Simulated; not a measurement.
# P on Zr(0001): change of the work function

Wanted: Δφ(θ) for P/Zr(0001), starting from the fcc site.

Calculated with an electronic-structure code; plane-wave DFT, PBE, built-in PAW.

### Step 1. The starting structure

The cell holds 4 atoms: 4 Zr. Its edges and angles: a = 3.230 Å, b = 3.230 Å, c = 25.718 Å, α = 90.0°, β = 90.0°, γ = 60.0°. Vacuum lies along c.

### Step 2. The clean slab

The bare slab comes first, as the zero from which every change is counted. The two lowest layers are held at bulk places and the upper ones relax. The dipole correction removes the false field that a one-sided slab makes across the periodic vacuum, so each face gets a flat vacuum level of its own.

Input file input.yaml:

```yaml
crystal:
  lattice:
    - [3.23, 0.0, 0.0]
    - [1.615, 2.7972620542, 0.0]
    - [0.0, 0.0, 25.718085]
  atoms:
    - { symbol: Zr, position: [0.6666666667, 0.6666666667, 0.3499482951] }
    - { symbol: Zr, position: [0.0, 0.0, 0.449982765] }
    - { symbol: Zr, position: [0.6666666667, 0.6666666667, 0.550017235] }
    - { symbol: Zr, position: [0.0, 0.0, 0.6500517049] }
kpoints:
  mp_grid: { grid: [12, 12, 1] }
hamiltonian:
  xc: pbe
scf:
  occupations: { method: fermi_dirac, width: 0.1 }
  convergence: { dr2_threshold: 1.0e-08 }
efield:
  axis: 3
  dipole_correction: true
  ramp_position: 0.97
  ramp_width: 0.06
relax:
  f_tol: 0.02
  max_steps: 60
  constraints: [{ sites: [0, 1] }]
output:
  write_potential: true
  write_density: true
  volumetric_format: npy
```

Launch:

```sh
dft run input.yaml --threads 4 --pin off --max-ram 16384MiB --backend cpu --events-out ev --progress --plain --runs-dir out
```

Numbers of over 12 decimals in the logs are rounded to 6 here.

What it wrote:

```text
Engine: dft, aarch64-unknown-linux-gnu
Pseudopotentials: kind: paw
Pseudopotential: Zr, paw, valence charge 12, recommended cutoff 420 eV (normal), Zr.paw
Functional definition: PBE
  parameter kappa = 0.804
  parameter beta = 0.066725
  exchange = pbe_x(kappa = kappa, mu = beta*pi^2/3)
  correlation = pbe_c(beta = beta)
Crystal: 4 atoms, lattice volume = 232.367 Å³
Basis set: ecut = 420 eV, 4609 PW (Γ), exchange–correlation on 48×48×360 points (8 copies of the dense FFT grid, shifted against one another)
Bands: 29, of which v1, the nominal top of the filled ones, is band 24 counted from 1 (23 counted from 0)
Symmetry: 6 space group operations
k-points: 19 of 144 (time reversal used)
Non-local potential: Zr, projectors of the file, l = 0: 3, l = 1: 2, l = 2: 2, l = 3: 2
PAW form: soft (Blöchl's): semilocal exchange-correlation on the pseudo side does not see the compensation charge
PAW one-centre angular grid: Zr, 590 points (default); XC on 64 Gauss nodes
Initial density: superposition of atomic densities (neutral atoms: chi_scale 0, normalization atom), corrected by the library's trained network
Initial wavefunctions: pseudopotential atomic-orbital guess
Functional: x = pbe(κ = 0.804, μ = 0.219515), c = pbe(β = 0.066725)
SCF iter   1: F=—  HF=-16733.557492 eV  |F-HF|=—  |Δ(HF+E_count)|=         —  Δρ=4.44e-3  dr2=5.33e-1  ethr=1.77e-3  p=-0.000 e·Å  D=-3.08e-14 V/Å  ΔV_dip=0.00 eV  dr2_dipole=1.07e-7  V_vac-E_F(+/−)=4.13/4.13 eV  ⟨swp⟩=5.6  Hψ=5350  notcnv=0
efield: sawtooth ramp at fractional position 0.9700 (set: `efield.ramp_position`, or a place that a band, a saddle search or an elastic batch's reference lends), width 0.0600; the density the first Hamiltonian is built on has a dipole p = -0.000 e·Å; the dipole correction subtracts the counter field D = -3.08e-14 V/Å, which shifts the + side's vacuum level by +0.00 eV against the − side's; the planar-averaged density in the ramp window peaks in size at 2.6e-5 e/Å³
automatic band count: the SCF goes on with 34 bands, as 29 were too few: the levels above may hold too much charge
preconditioner: auto → LDOS  [metal: Δε(μ)=0.039 eV  Ē_g=3.166 eV  σ=0.100 eV  W_gap=0.10  n_scr=16 (ndim 8)  ℏωp=9.7 eV  f_vac=0.521  D(μ)=7.16/eV (n_scr^D=48)  β→1.0]
SCF iter   2: F=—  HF=-16733.547518 eV  |F-HF|=—  |Δ(HF+E_count)|=   9.97e-3  Δρ=1.07e-3  dr2=7.25e-3  ethr=1.11e-3  p=0.000 e·Å  D=1.44e-5 V/Å  ΔV_dip=-0.00 eV  dr2_dipole=5.00e-9  V_vac-E_F(+/−)=4.15/4.15 eV  ⟨swp⟩=1.6  Hψ=814  notcnv=0
SCF iter   3: F=—  HF=-16733.548002 eV  |F-HF|=—  |Δ(HF+E_count)|=   4.84e-4  Δρ=4.15e-4  dr2=2.47e-3  ethr=1.51e-5  p=0.000 e·Å  D=3.77e-6 V/Å  ΔV_dip=-0.00 eV  dr2_dipole=2.24e-8  V_vac-E_F(+/−)=4.17/4.17 eV  ⟨swp⟩=2.7  Hψ=1033  notcnv=0
SCF iter   4: F=—  HF=-16733.548012 eV  |F-HF|=—  |Δ(HF+E_count)|=   9.41e-6  Δρ=1.52e-4  dr2=1.70e-4  ethr=5.15e-6  p=0.000 e·Å  D=2.31e-6 V/Å  ΔV_dip=-0.00 eV  dr2_dipole=6.00e-9  V_vac-E_F(+/−)=4.17/4.17 eV  ⟨swp⟩=1.5  Hψ=817  notcnv=0
SCF iter   5: F=—  HF=-16733.548025 eV  |F-HF|=—  |Δ(HF+E_count)|=   1.33e-5  Δρ=4.96e-5  dr2=8.66e-6  ethr=3.55e-7  p=0.000 e·Å  D=5.85e-7 V/Å  ΔV_dip=-0.00 eV  dr2_dipole=1.25e-10  V_vac-E_F(+/−)=4.18/4.18 eV  ⟨swp⟩=2.2  Hψ=881  notcnv=0
SCF iter   6: F=—  HF=-16733.547888 eV  |F-HF|=—  |Δ(HF+E_count)|=   1.38e-4  Δρ=1.68e-5  dr2=1.31e-6  ethr=1.80e-8  p=0.000 e·Å  D=4.06e-7 V/Å  ΔV_dip=-0.00 eV  dr2_dipole=7.59e-11  V_vac-E_F(+/−)=4.18/4.18 eV  ⟨swp⟩=2.1  Hψ=956  notcnv=0
SCF iter   7: F=—  HF=-16733.547888 eV  |F-HF|=—  |Δ(HF+E_count)|=   6.91e-7  Δρ=5.91e-6  dr2=1.27e-7  ethr=2.72e-9  p=0.000 e·Å  D=1.44e-7 V/Å  ΔV_dip=-0.00 eV  dr2_dipole=3.05e-11  V_vac-E_F(+/−)=4.18/4.18 eV  ⟨swp⟩=2.0  Hψ=906  notcnv=0
SCF iter   8: F=-16733.547888 eV  HF=-16733.547888 eV  |F-HF|=4.81e-8  |Δ(HF+E_count)|=   6.78e-8  Δρ=1.61e-6  dr2=6.80e-9  ethr=2.08e-11  p=0.000 e·Å  D=7.53e-8 V/Å  ΔV_dip=-0.00 eV  dr2_dipole=3.42e-12  V_vac-E_F(+/−)=4.18/4.18 eV  ⟨swp⟩=7.9  Hψ=4634  notcnv=0
SCF 1 converged in 8 iterations: F = -16733.547888 eV  dr2 = 6.80e-9
  greatest PAW one-centre occupation: 0.996 electrons in one spin orbital (limit 2), on the Zr atom at site 3 (counted from 0), in its partial waves of l = 0
relax step   1: F+E_penalty+E_count = -16733.54788850 eV  Δ(F+E_penalty+E_count) = +0.000e0 eV  max|allowed force component| = 6.086e-1 eV/Å  Δτ_max = 0.0000 Å  (8 SCF iters, accepted)
Bands: 34, of which v1, the nominal top of the filled ones, is band 24 counted from 1 (23 counted from 0)
Initial density: handed on by an earlier stage of this run
Initial wavefunctions: those handed on with the density
SCF iter   1: F=—  HF=-16733.682253 eV  |F-HF|=—  |Δ(HF+E_count)|=         —  Δρ=8.16e-3  dr2=2.95e0  ethr=3.10e-3  p=0.000 e·Å  D=1.77e-8 V/Å  ΔV_dip=-0.00 eV  dr2_dipole=4.96e-1  V_vac-E_F(+/−)=4.17/4.17 eV  ⟨swp⟩=3.9  Hψ=1617  notcnv=1
efield: sawtooth ramp at fractional position 0.9700 (set: `efield.ramp_position`, or a place that a band, a saddle search or an elastic batch's reference lends), width 0.0600; the density the first Hamiltonian is built on has a dipole p = 0.000 e·Å; the dipole correction subtracts the counter field D = 1.77e-8 V/Å, which shifts the + side's vacuum level by -0.00 eV against the − side's; the planar-averaged density in the ramp window peaks in size at 6.6e-7 e/Å³
preconditioner: auto → LDOS  [metal: Δε(μ)=0.013 eV  Ē_g=3.209 eV  σ=0.100 eV  W_gap=0.03  n_scr=16 (ndim 8)  ℏωp=9.7 eV  f_vac=0.523  D(μ)=6.61/eV (n_scr^D=36)  β→1.0]
SCF iter   2: F=—  HF=-16733.583613 eV  |F-HF|=—  |Δ(HF+E_count)|=   9.86e-2  Δρ=3.85e-3  dr2=1.51e-1  ethr=3.10e-3  p=0.006 e·Å  D=4.52e-3 V/Å  ΔV_dip=-0.12 eV  dr2_dipole=7.53e-3  V_vac-E_F(+/−)=4.08/4.19 eV  ⟨swp⟩=2.1  Hψ=1007  notcnv=0
SCF iter   3: F=—  HF=-16733.575182 eV  |F-HF|=—  |Δ(HF+E_count)|=   8.43e-3  Δρ=1.72e-3  dr2=3.30e-2  ethr=3.14e-4  p=0.002 e·Å  D=1.91e-3 V/Å  ΔV_dip=-0.05 eV  dr2_dipole=1.60e-3  V_vac-E_F(+/−)=4.14/4.19 eV  ⟨swp⟩=2.1  Hψ=1085  notcnv=0
SCF iter   4: F=—  HF=-16733.570447 eV  |F-HF|=—  |Δ(HF+E_count)|=   4.74e-3  Δρ=3.20e-4  dr2=1.62e-3  ethr=6.87e-5  p=0.003 e·Å  D=2.32e-3 V/Å  ΔV_dip=-0.06 eV  dr2_dipole=6.30e-4  V_vac-E_F(+/−)=4.12/4.18 eV  ⟨swp⟩=2.2  Hψ=884  notcnv=0
SCF iter   5: F=—  HF=-16733.570489 eV  |F-HF|=—  |Δ(HF+E_count)|=   4.20e-5  Δρ=8.70e-5  dr2=4.19e-5  ethr=3.38e-6  p=0.003 e·Å  D=2.22e-3 V/Å  ΔV_dip=-0.06 eV  dr2_dipole=4.77e-12  V_vac-E_F(+/−)=4.13/4.18 eV  ⟨swp⟩=1.8  Hψ=842  notcnv=0
[...]
SCF iter   2: F=—  HF=-16733.588224 eV  |F-HF|=—  |Δ(HF+E_count)|=   1.75e-2  Δρ=1.52e-3  dr2=1.85e-2  ethr=1.00e-3  p=0.000 e·Å  D=1.96e-4 V/Å  ΔV_dip=-0.01 eV  dr2_dipole=1.41e-3  V_vac-E_F(+/−)=4.18/4.18 eV  ⟨swp⟩=2.1  Hψ=746  notcnv=0
SCF iter   3: F=—  HF=-16733.587669 eV  |F-HF|=—  |Δ(HF+E_count)|=   5.55e-4  Δρ=9.07e-4  dr2=7.70e-3  ethr=3.86e-5  p=0.002 e·Å  D=1.21e-3 V/Å  ΔV_dip=-0.03 eV  dr2_dipole=1.54e-4  V_vac-E_F(+/−)=4.15/4.18 eV  ⟨swp⟩=2.0  Hψ=1095  notcnv=0
SCF iter   4: F=—  HF=-16733.586442 eV  |F-HF|=—  |Δ(HF+E_count)|=   1.23e-3  Δρ=2.74e-4  dr2=8.39e-4  ethr=1.60e-5  p=0.001 e·Å  D=8.17e-4 V/Å  ΔV_dip=-0.02 eV  dr2_dipole=2.72e-5  V_vac-E_F(+/−)=4.16/4.18 eV  ⟨swp⟩=2.4  Hψ=905  notcnv=0
SCF iter   5: F=—  HF=-16733.586355 eV  |F-HF|=—  |Δ(HF+E_count)|=   8.77e-5  Δρ=8.20e-5  dr2=6.18e-5  ethr=1.75e-6  p=0.001 e·Å  D=5.20e-4 V/Å  ΔV_dip=-0.01 eV  dr2_dipole=1.66e-7  V_vac-E_F(+/−)=4.17/4.18 eV  ⟨swp⟩=2.2  Hψ=858  notcnv=0
SCF iter   6: F=—  HF=-16733.586338 eV  |F-HF|=—  |Δ(HF+E_count)|=   1.64e-5  Δρ=1.74e-5  dr2=2.75e-6  ethr=1.29e-7  p=0.001 e·Å  D=4.48e-4 V/Å  ΔV_dip=-0.01 eV  dr2_dipole=4.50e-8  V_vac-E_F(+/−)=4.17/4.18 eV  ⟨swp⟩=2.4  Hψ=943  notcnv=0
SCF iter   7: F=—  HF=-16733.586204 eV  |F-HF|=—  |Δ(HF+E_count)|=   1.35e-4  Δρ=3.61e-6  dr2=7.10e-8  ethr=5.74e-9  p=0.001 e·Å  D=4.12e-4 V/Å  ΔV_dip=-0.01 eV  dr2_dipole=1.39e-8  V_vac-E_F(+/−)=4.17/4.18 eV  ⟨swp⟩=2.2  Hψ=939  notcnv=0
SCF iter   8: F=-16733.586204 eV  HF=-16733.586204 eV  |F-HF|=4.02e-9  |Δ(HF+E_count)|=   3.15e-8  Δρ=1.22e-6  dr2=9.25e-9  ethr=2.08e-11  p=0.001 e·Å  D=4.07e-4 V/Å  ΔV_dip=-0.01 eV  dr2_dipole=1.17e-9  V_vac-E_F(+/−)=4.17/4.18 eV  ⟨swp⟩=9.7  Hψ=4357  notcnv=0
SCF 3 converged in 8 iterations: F = -16733.586204 eV  dr2 = 9.25e-9
relax step   3: F+E_penalty+E_count = -16733.58620364 eV  Δ(F+E_penalty+E_count) = -1.585e-2 eV  max|allowed force component| = 5.321e-2 eV/Å  Δτ_max = 0.0631 Å  (8 SCF iters, accepted)
SCF iter   1: F=—  HF=-16733.587047 eV  |F-HF|=—  |Δ(HF+E_count)|=         —  Δρ=4.83e-4  dr2=5.16e-3  ethr=3.16e-4  p=0.001 e·Å  D=4.07e-4 V/Å  ΔV_dip=-0.01 eV  dr2_dipole=1.05e-5  V_vac-E_F(+/−)=4.17/4.18 eV  ⟨swp⟩=2.0  Hψ=1029  notcnv=0
efield: sawtooth ramp at fractional position 0.9700 (set: `efield.ramp_position`, or a place that a band, a saddle search or an elastic batch's reference lends), width 0.0600; the density the first Hamiltonian is built on has a dipole p = 0.001 e·Å; the dipole correction subtracts the counter field D = 4.07e-4 V/Å, which shifts the + side's vacuum level by -0.01 eV against the − side's; the planar-averaged density in the ramp window peaks in size at 5.7e-7 e/Å³
preconditioner: auto → LDOS  [metal: Δε(μ)=0.004 eV  Ē_g=3.183 eV  σ=0.100 eV  W_gap=0.01  n_scr=16 (ndim 8)  ℏωp=9.7 eV  f_vac=0.522  D(μ)=6.82/eV (n_scr^D=48)  β→1.0]
SCF iter   2: F=—  HF=-16733.586756 eV  |F-HF|=—  |Δ(HF+E_count)|=   2.91e-4  Δρ=2.72e-4  dr2=1.00e-3  ethr=1.08e-5  p=0.001 e·Å  D=9.51e-4 V/Å  ΔV_dip=-0.02 eV  dr2_dipole=2.26e-5  V_vac-E_F(+/−)=4.15/4.18 eV  ⟨swp⟩=2.1  Hψ=911  notcnv=0
SCF iter   3: F=—  HF=-16733.586698 eV  |F-HF|=—  |Δ(HF+E_count)|=   5.82e-5  Δρ=8.73e-5  dr2=6.36e-5  ethr=2.09e-6  p=0.001 e·Å  D=6.71e-4 V/Å  ΔV_dip=-0.02 eV  dr2_dipole=7.30e-7  V_vac-E_F(+/−)=4.16/4.18 eV  ⟨swp⟩=2.1  Hψ=839  notcnv=0
SCF iter   4: F=—  HF=-16733.586685 eV  |F-HF|=—  |Δ(HF+E_count)|=   1.23e-5  Δρ=2.43e-5  dr2=2.38e-6  ethr=1.32e-7  p=0.001 e·Å  D=6.62e-4 V/Å  ΔV_dip=-0.02 eV  dr2_dipole=5.91e-9  V_vac-E_F(+/−)=4.16/4.18 eV  ⟨swp⟩=2.1  Hψ=1056  notcnv=0
SCF iter   5: F=—  HF=-16733.586552 eV  |F-HF|=—  |Δ(HF+E_count)|=   1.33e-4  Δρ=6.36e-6  dr2=2.65e-7  ethr=4.97e-9  p=0.001 e·Å  D=6.28e-4 V/Å  ΔV_dip=-0.02 eV  dr2_dipole=9.33e-12  V_vac-E_F(+/−)=4.16/4.18 eV  ⟨swp⟩=2.1  Hψ=870  notcnv=0
SCF iter   6: F=—  HF=-16733.586552 eV  |F-HF|=—  |Δ(HF+E_count)|=   9.86e-8  Δρ=2.51e-6  dr2=6.68e-8  ethr=5.53e-10  p=0.001 e·Å  D=6.03e-4 V/Å  ΔV_dip=-0.02 eV  dr2_dipole=4.39e-9  V_vac-E_F(+/−)=4.16/4.18 eV  ⟨swp⟩=2.4  Hψ=944  notcnv=0
SCF iter   7: F=-16733.586552 eV  HF=-16733.586552 eV  |F-HF|=1.51e-9  |Δ(HF+E_count)|=   6.61e-9  Δρ=9.70e-7  dr2=6.99e-9  ethr=2.08e-11  p=0.001 e·Å  D=5.86e-4 V/Å  ΔV_dip=-0.02 eV  dr2_dipole=4.53e-10  V_vac-E_F(+/−)=4.16/4.18 eV  ⟨swp⟩=7.0  Hψ=4305  notcnv=0
SCF 4 converged in 7 iterations: F = -16733.586552 eV  dr2 = 6.99e-9
relax step   4: F+E_penalty+E_count = -16733.58655243 eV  Δ(F+E_penalty+E_count) = -3.488e-4 eV  max|allowed force component| = 8.148e-3 eV/Å  Δτ_max = 0.0117 Å  (7 SCF iters, accepted)
NSCF: frozen V_eff on 19 k-points
the band table was solved once a step of the walk had ended and its energy, with any forces and stress, was formed, with the checks that follow a solve (2926 applications of the Hamiltonian). They found nothing against the state; the energy, forces and stress were not computed again (output.eigenvalues in the input reference)
WARN: The input density's exchange-correlation potential varies sharply where the density is thin. Do not read a vacuum level from v_tot or v_xc, or from such a field of the output density. On a cell that repeats whose density bears no net charge and no dipole along the vacuum's axis use v_es (v_loc + v_h of the components); under efield.dipole_correction with no amplitude use v_es + v_field, which holds any external [...]
SCF converged after 7 iterations
Free energy (F): -16733.586552 eV
Harris-Foulkes:  -16733.586552 eV  (|F-HF|=1.51e-9)
Internal energy: -16733.365929 eV  (E = F + TS)
E sigma→0 (E₀):  -16733.476241 eV
Entropy (-TS):   -0.220623 eV (-55.156 meV/atom)
Fermi energy:    3.221640 eV
Dipole field:    D = 0.000559 V/Å  (p = 0.000718 e·Å, saw-weighted, corrected)
Work function:   Φ+ = 4.1653 eV   Φ− = 4.1797 eV
Levels:          The Fermi level and band energies are counted from a zero that moves with the ramp; work functions are not
--- Per-component energies (eV) ---
  E_band       = -903.791513
  E_kinetic    = 1326.002277
  E_local      = -39066.160086  (includes V_loc(G=0)·N_el)
  E_nonlocal   = 323.579392
  E_hartree    = 18796.930132
  E_xc         = -642.831300
  E_vxc        = -758.598659  (∫ρ·V_xc dr)
  E_paw        = -11816.668411  (= ΣΔE_a)
  E_vpaw       = -322.475559  (= ΣTr[D̂ρ^β])
  E_aug_tail   = 0.000098  (compensation charges beyond the density's cutoff)
  E_efield     = 0.000000  (sawtooth field / dipole correction)
  E_vefield    = -0.000443  (∫n·V_field dr)
  E_ewald      = 14345.781969
  E_smearing   = -0.220623  (= −TS)
  E_closure    = -0.000000  (closes the sum)
  Σ components = -16733.586552   (vs F -16733.586552, Δ=0.00e0)
--- Forces (eV/Å), atoms counted from 1 ---
  atom   1  Zr     0.00000000    -0.00000000     0.45026784
  atom   2  Zr    -0.00000000     0.00000000    -0.44766617
  atom   3  Zr     0.00000000    -0.00000000    -0.00814803
  atom   4  Zr     0.00000000     0.00000000     0.00554616
  max |Σ_I F_I| component: 2.11e-7 eV/Å
--- Band table (eV; the first three rows and the last of 19) ---
  k-point 0: bands = [... 20 lower, 2.9732, 3.2750, 3.7893, 3.8564, 3.9939, 3.9939, 4.0865, 4.0865, ... 6 higher]
  k-point 1: bands = [... 20 lower, 2.8778, 3.2564, 3.5627, 3.6203, 3.8534, 3.9788, 4.1411, 4.2093, ... 6 higher]
  k-point 2: bands = [... 20 lower, 2.5727, 2.9194, 3.0801, 3.3553, 3.5026, 3.6525, 4.0458, 4.2786, ... 6 higher]
  k-point 18: bands = [... 20 lower, 2.1808, 2.4031, 2.4729, 3.2680, 3.2803, 3.3333, 3.3858, 3.4952, ... 6 higher]
--- Relaxed structure (4 steps of the walk, 4 accepted, 0 SCFs on fresh bases) ---
  F+E_penalty+E_count = -16733.58655243 eV   max|allowed force component| = 8.148e-3 eV/Å
  atoms:
    - { symbol: Zr, position: [0.666667, 0.666667, 0.3499482951] }
    - { symbol: Zr, position: [0.0, 0.0, 0.449982765] }
    - { symbol: Zr, position: [0.666667, 0.666667, 0.553889] }
    - { symbol: Zr, position: [-1.312544036259049e-18, -4.428134411977808e-19, 0.648750] }
```

It took 10 s on 4 threads of Arm Neoverse V2, shared host; peak memory 0.57 GiB.

Relaxation path:

| step | energy less that of the first step (eV) | largest force component (eV/Å) |
| --- | --- | --- |
| 1 | 0.0000 | 0.6086 |
| 2 | -0.0225 | 0.4689 |
| 3 | -0.0383 | 0.0532 |
| 4 | -0.0387 | 0.0081 |

Forces are held to the 6 operations that the run works with; a distortion that breaks them can't arise in this run.

The atoms that moved most (Å):

| atom | dx | dy | dz | length |
| --- | --- | --- | --- | --- |
| Zr3 | 0.000 | 0.000 | 0.100 | 0.100 |
| Zr4 | 0.000 | 0.000 | -0.033 | 0.033 |

Final coordinates:

```xyz
4
Lattice="3.2300 0.0000 0.0000 1.6150 2.7973 0.0000 0.0000 0.0000 25.7181" Properties=species:S:1:pos:R:3
Zr    3.2300    1.8648    9.0000
Zr    0.0000    0.0000   11.5727
Zr    3.2300    1.8648   14.2450
Zr    0.0000    0.0000   16.6846
```

Numbers from this step:

```yaml
energy_at_zero_smearing: -16733.4762 eV
work_function_upper_face: 4.165 eV
dipole_along_the_normal: 7.18e-4 e·Å
```

Running mean over 2.573 Å of the planar mean; the ramp of the sawtooth is left out. Table of electron's electrostatic potential energy less the Fermi level by z:

z (Å), electron's electrostatic potential energy less the Fermi level (eV) and a bar from the least value:
```
      3.5       4.18 ##############################
      4.0       4.18 ##############################
      4.5       4.17 ##############################
      5.0       4.15 ##############################
      5.5       4.09 ##############################
      6.0       3.92 #############################
      6.5       3.43 ############################
      7.0       2.15 #########################
      7.5      -1.01 ##################
      8.0      -5.14 #########
      8.5      -7.74 ####
      9.0      -8.45 ##
      9.5      -8.43 ##
     10.0      -8.32 ##
     10.5      -8.28 ##
     11.0      -8.29 ##
     11.5      -8.29 ##
     12.0      -8.16 ###
     12.5      -7.78 ###
     13.0      -7.60 ####
     13.5      -7.92 ###
     14.0      -8.25 ##
     14.5      -8.50 ##
     15.0      -9.02 #
     15.5      -9.34 
     16.0      -9.04 #
     16.5      -8.65 ##
     17.0      -8.19 ###
     17.5      -6.36 #######
     18.0      -2.56 ###############
     18.5       1.19 #######################
     19.0       3.09 ############################
     19.5       3.78 #############################
     20.0       4.03 ##############################
     20.5       4.12 ##############################
     21.0       4.15 ##############################
     21.5       4.16 ##############################
     22.0       4.16 ##############################
     22.5       4.16 ##############################
```

The relaxation took 4 steps and lowered the energy by 0.039 eV; the largest force on the free atoms ends at 0.0081 eV/Å.

The work function of the upper face is 4.17 eV.

[end of part 1 of 4]

[Logs are printed without paths, hosts, clocks, repeated set-up lines and the standing remarks that a program may print on its own settings, such as how far it seeks lower states.]

[Hosts, paths, dates, database ids (printed as entryN), source tags and the programs' standing remarks are cut or masked in the printed files.]

[Maps of the electrostatic potential energy from the program leave out the sawtooth potential of an applied field or a dipole correction, so their vacuum need not be flat; planar profiles and work functions include it.]
